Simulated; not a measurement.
A user runs the unnamed code on HfB2 (P6/mmm, 3 atoms in the cell) and asks whether the run is sound. The aim is a self-consistent single point with DFT, revPBE, plane waves, PAW files made with PBE.

Cell that was meant: a = 3.1086 Å, b = 3.1086 Å, c = 3.4524 Å, α = 90.00°, β = 90.00°, γ = 120.00°.

Part of the input:

Input for the unnamed code:
```yaml
basis:
  ecutwfc: 420.0 eV
kpoints:
  mp_grid: { grid: [1, 1, 1] }
hamiltonian:
  xc: revpbe
  pseudopotentials: { paw: { folder: ./paw }, kind: paw }
```

Log, with long lists cut:

```
   [... lines left out ...]
PAW frozen core: B, regenerated for the run's functional, and the local potential with it
Initial density: superposition of atomic densities (chi_scale 0.1, normalization cell, long waves kept (reshape's long-wave potential 0.00 eV rms))
Initial wavefunctions: pseudopotential atomic-orbital guess
Eigensolver: davidson
Functional: x = revpbe(κ = 1.245, μ = 0.2195149727645171), c = pbe(β = 0.06672455060314922)
SCF iter   1: F=—  HF=-16039.937387 eV  |F-HF|=—  |Δ(HF+E_count)|=         —  Δρ=9.05e-2  dr2=1.70e0  ethr=3.10e-3  ⟨swp⟩=4.0  Hψ=84  notcnv=0
all-band conjugate gradients solve this SCF's bands
preconditioner: auto → none
SCF iter   2: F=—  HF=-16039.550065 eV  |F-HF|=—  |Δ(HF+E_count)|=   3.87e-1  Δρ=4.04e-2  dr2=2.78e-1  ethr=3.10e-3  ⟨swp⟩=2.0  Hψ=46  notcnv=0
   [... lines left out ...]
SCF iter   5: F=—  HF=-16039.526373 eV  |F-HF|=—  |Δ(HF+E_count)|=   6.48e-4  Δρ=6.87e-4  dr2=7.37e-5  ethr=8.60e-6  ⟨swp⟩=2.0  Hψ=44  notcnv=0
SCF iter   6: F=—  HF=-16039.526349 eV  |F-HF|=—  |Δ(HF+E_count)|=   2.38e-5  Δρ=2.42e-4  dr2=7.00e-6  ethr=2.30e-7  ⟨swp⟩=2.0  Hψ=36  notcnv=0
SCF iter   7: F=—  HF=-16039.526350 eV  |F-HF|=—  |Δ(HF+E_count)|=   3.95e-7  Δρ=2.74e-5  dr2=1.90e-7  ethr=2.19e-8  ⟨swp⟩=2.0  Hψ=30  notcnv=0
SCF iter   8: F=-16039.526350 eV  HF=-16039.526350 eV  |F-HF|=1.57e-9  |Δ(HF+E_count)|=   5.10e-8  Δρ=7.13e-6  dr2=6.43e-9  ethr=3.13e-10  ⟨swp⟩=6.0  Hψ=92  notcnv=0
SCF 1 converged in 8 iterations: F = -16039.526350 eV  dr2 = 6.43e-9
Free energy (F): -16039.526350 eV
Internal energy: -16039.526350 eV  (E = F + TS)
E sigma→0 (E₀):  -16039.526350 eV
Fermi energy:    20.670963 eV
--- Forces (eV/Å), atoms counted from 1 ---
  atom   1  Hf     0.00000000     0.00000000    -0.00000000
   [... zero for the other atoms too ...]
--- Stress (GPa, compression-positive) ---
       36.830398       0.000000      -0.000000
        0.000000      36.830398       0.000000
       -0.000000       0.000000      25.501416
  P = ⅓ Tr σ = 33.0541 GPa (330.541 kbar)
  The stress holds the Pulay correction. Without it, at fixed plane waves, as pw.x and ABINIT print it: P = 32.9054 GPa
```

Task: Is this run sound? If not, what is wrong?

Result: The run is not sound. The fault is a single k-point for a small metallic cell. One k-point cannot sample the Fermi surface of a small cell. To fix it, use a converged k-point mesh. The run converged in 8 iterations without an error; against the sound input the free energy goes up by 2.64 eV/atom and the pressure goes from 12.28 to 33.05 GPa.

An input that runs soundly differs in these lines (not the only fix; some lines may just follow from the change or write a value another way):
```diff
-  mp_grid: { grid: [1, 1, 1] }
+  mp_grid: { grid: [12, 12, 10] }
```

With that input, the run converged in 8 iterations: free energy E − TS (on the zero of these files) -16047.4317 eV; Fermi level (on the code's own zero) 19.90 eV; pressure 12.28 GPa (DFT, revPBE, plane waves, PAW files made with PBE).

On the sound input: the starting cell comes from a database of computed structures (which also holds hypothetical and non-ambient phases and stackings), without a prior relaxation at this level. Its lattice was rescaled by a random factor within 2.5 % of one. With a pressure of about 12 GPa the cell is away from its equilibrium volume at this level. The unnamed code's pressure includes its estimate of the finite-basis (Pulay) stress.
